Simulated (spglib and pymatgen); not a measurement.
```yaml
crystal:
  lattice:
    - [3.63096, -6.07639, 0.00000]
    - [3.63096, 6.07639, 0.00000]
    - [-2.83192, 0.00000, 7.39700]
  atoms:
    - { symbol: Nb, position: [0.12120, 0.87880, 0.00000] }
    - { symbol: Nb, position: [0.87880, 0.12120, 0.00000] }
    - { symbol: Se, position: [0.86812, 0.86812, 0.70298] }
    - { symbol: Se, position: [0.13188, 0.13188, 0.29702] }
    - { symbol: Se, position: [0.67974, 0.67974, 0.88127] }
    - { symbol: Se, position: [0.32026, 0.32026, 0.11873] }
    - { symbol: I, position: [0.02467, 0.43183, 0.77512] }
    - { symbol: I, position: [0.97533, 0.56817, 0.22488] }
    - { symbol: I, position: [0.56817, 0.97533, 0.22488] }
    - { symbol: I, position: [0.43183, 0.02467, 0.77512] }
```

Compute the reciprocal basis b1, b2, b3 (a_i·b_j = 2π δ_ij).

rows in 1/Å:
```
 0.8652  -0.5170   0.3312
 0.8652   0.5170   0.3312
 0.0000   0.0000   0.8494
```

Zone volume 0.7600 Å⁻³.

How many irreducible k-points remain of a Γ-centred 8×8×6 mesh, with time reversal?

114 of 384.

Coordinates from mp-1205627 of the Materials Project (computed, not measured). Worked out with spglib and pymatgen to 0.01 Å.
